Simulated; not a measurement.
Run on AlB2 (P6/mmm, 3 atoms in the cell): zone-centre phonon calculation.

Level of theory: PBEsol, PAW files made with PBE (plane waves).

```xyz
3
Lattice="1.5005 -2.5989 0.0000 1.5005 2.5989 0.0000 0.0000 0.0000 3.2502" Properties=species:S:1:pos:R:3 pbc="T T T"
Al     0.0000     0.0000     0.0000
B      1.5005     0.8663     1.6251
B      1.5005    -0.8663     1.6251
```

Reference input (self-consistent single point, DFT, PBEsol, plane waves, PAW files made with PBE): basis.ecutwfc = 30.9 Ry; kpoints.mp_grid.grid = 13 13 10; hamiltonian.xc = pbesol; hamiltonian.pseudopotentials = {kind: paw} (the program's default PAW files); scf.occupations.method = gaussian; scf.occupations.width = 0.0073 Ry. This run's input differs from it in these lines:

Input for the program:
```diff
@@ -11,3 +11,3 @@
 basis:
-  ecutwfc: 30.9 Ry
+  ecutwfc: 21.7 Ry
 kpoints:
@@ -24,6 +24,4 @@
     width: 0.0073 Ry
-output:
-  forces: true
-  eigenvalues: true
-  stress: true
+phonons:
+  method: dfpt
```

Output (repeated stretches shortened):

```
SCF iter   1: F=—  HF=-831.252744 eV  |F-HF|=—  |Δ(HF+E_count)|=         —  Δρ=8.53e-2  dr2=3.24e0  ethr=3.10e-3  ⟨swp⟩=4.4  Hψ=16644  notcnv=0
all-band conjugate gradients solve this SCF's bands
preconditioner: auto → none
SCF iter   2: F=—  HF=-830.394454 eV  |F-HF|=—  |Δ(HF+E_count)|=   8.58e-1  Δρ=4.71e-2  dr2=1.02e0  ethr=3.10e-3  ⟨swp⟩=2.7  Hψ=7071  notcnv=0  defer=130
   [... lines left out ...]
SCF iter   5: F=—  HF=-829.965901 eV  |F-HF|=—  |Δ(HF+E_count)|=   4.45e-5  Δρ=4.02e-5  dr2=2.95e-7  ethr=1.29e-6  ⟨swp⟩=2.5  Hψ=3554  notcnv=0  defer=128
SCF iter   6: F=—  HF=-829.965901 eV  |F-HF|=—  |Δ(HF+E_count)|=   3.89e-8  Δρ=6.41e-6  dr2=4.72e-9  ethr=3.28e-9  ⟨swp⟩=2.5  Hψ=3774  notcnv=0  defer=127
SCF iter   7: F=—  HF=-829.965901 eV  |F-HF|=—  |Δ(HF+E_count)|=  2.07e-10  Δρ=3.18e-7  dr2=2.41e-11  ethr=5.24e-11  ⟨swp⟩=1.7  Hψ=3151  notcnv=0  defer=127
SCF iter   8: F=-829.965901 eV  HF=-829.965901 eV  |F-HF|=2.27e-13  |Δ(HF+E_count)|=  1.05e-11  Δρ=2.68e-8  dr2=2.59e-13  ethr=1.00e-12  ⟨swp⟩=7.2  Hψ=11984  notcnv=0
SCF 1 converged in 8 iterations: F = -829.965901 eV  dr2 = 2.59e-13
DFPT response loops at Γ: preconditioner auto → Kerker (q_TF=auto, 2.296 Å⁻¹) (partly filled bands, converged f_vac=0.000) …
Free energy (F): -829.965901 eV
Internal energy: -829.962512 eV  (E = F + TS)
E sigma→0 (E₀):  -829.964206 eV
Entropy (-TS):   -0.003389 eV (-1.130 meV/atom)
Fermi energy:    11.885097 eV
--- Phonons (Γ-DFPT): 4 representative perturbations + reference, on 294 of 1690 k-points (Σ response iterations 12) ---
  k mesh reduced under 4 symmetry operations, with k and −k counted as one. Each operation leaves every solved displacement unchanged or reverses it
  ASR residual: 2.522e-5 → 0.000e0 eV/Å²; symmetrization residual: 4.594e-7 eV/Å²
  ASR residual per site (eV/Å²): 2.52e-5 1.49e-5 1.49e-5
  Γ frequencies (cm⁻¹): 0.00 0.00 0.00 304.49 304.49 433.94 501.90 941.08 941.08
  non-analytic LO–TO correction: not included (Born effective charges unavailable; polar crystals: no LO–TO splitting at Γ)
```

The run converged in 8 iterations. 

Summary of the result:
```
Quantity                                                                                 Result
--------------------------------------------------------  -------------------------------------
Free energy E − TS (on the zero of these files)                                    -829.9659 eV
Fermi level (on the code's own zero)                                                   11.89 eV
Zone-centre frequencies (cm⁻¹; negative means imaginary)  0, 0, 0, 304, 304, 434, 502, 941, 941
```

The starting cell has typed, rounded lattice constants, without a prior relaxation at this level. Its lattice was rescaled by up to half a per cent. The cutoff lies below the one recommended for these files.
